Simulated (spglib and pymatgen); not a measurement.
Input:

```yaml
crystal:
  lattice:
    - [4.06872, 0.00000, 0.00000]
    - [0.00000, 4.06872, 0.00000]
    - [0.00000, 0.00000, 7.95181]
  atoms:
    - { symbol: Hf, position: [0.00000, 0.00000, 0.73623] }
    - { symbol: Hf, position: [0.00000, 0.00000, 0.26377] }
    - { symbol: B, position: [0.50000, 0.50000, 0.00000] }
    - { symbol: Ir, position: [0.00000, 0.50000, 0.00000] }
    - { symbol: Ir, position: [0.50000, 0.00000, 0.00000] }
    - { symbol: Ir, position: [0.00000, 0.50000, 0.50000] }
    - { symbol: Ir, position: [0.50000, 0.00000, 0.50000] }
    - { symbol: Ir, position: [0.50000, 0.50000, 0.73927] }
    - { symbol: Ir, position: [0.50000, 0.50000, 0.26073] }
```

Task: Find the space group, the conventional cell and the occupied Wyckoff positions.

Result: Tetragonal, point group 4/mmm, Pearson symbol tP9; the primitive cell holds 9 atoms. Sites, in one of the equivalent choices of origin:

Space group P4/mmm (No. 123); a = b = 4.0687 Å, c = 7.9518 Å, α = β = γ = 90.00°

| atom | site | symmetry | x | y | z |
|---|---|---|---|---|---|
| Hf | 2g | 4mm | 0.0000 | 0.0000 | 0.2638 |
| B | 1c | 4/mmm | 0.5000 | 0.5000 | 0.0000 |
| Ir | 2f | mmm. | 0.0000 | 0.5000 | 0.0000 |
| Ir | 2e | mmm. | 0.0000 | 0.5000 | 0.5000 |
| Ir | 2h | 4mm | 0.5000 | 0.5000 | 0.2607 |

The structure is the DFT-relaxed one (GGA, GGA+U or r2SCAN) of Materials Project entry mp-1223830. (spglib and pymatgen; tolerance 0.01 Å.)
